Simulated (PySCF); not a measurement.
Gas-phase reaction: CH2Cl + CHCl2 → CH3CCl3

Computed with PySCF and rigid-rotor harmonic-oscillator thermochemistry at 1 bar. † marks an energy on the PBE0/def2-TZVP geometry and frequencies; other levels use their own. CCSD(T) freezes the core. 6-31G* has spherical d functions here. Open shells (unrestricted): CH2Cl (multiplicity 2), CHCl2 (multiplicity 2); the rest are closed-shell singlets. B3LYP is the form with VWN-RPA correlation. CH2Cl, CHCl2: computed as isolated molecules; such fragments, hydroxides, amides, oligomers or adducts are transient or little studied in the gas. CCSD(T) isn't extrapolated to the basis-set limit. Warning, point group unlike the PBE0 one: CH2Cl (B3LYP/6-31G*).

r2SCAN/def2-TZVP† gives ΔH°(298 K) = -306 kJ.

**Question.** What do B3LYP/6-31G*, CCSD(T)/def2-TZVPP†, PBE/def2-TZVP† give?

**Answer.** B3LYP/6-31G*: -316 kJ; CCSD(T)/def2-TZVPP†: -342 kJ; PBE/def2-TZVP†: -315 kJ. For scale, ΔH°(298 K) is -306 kJ at this level, -346 kJ at ωB97M-V/def2-TZVP†, and runs from -429 to -212 kJ over the 20 levels computed.
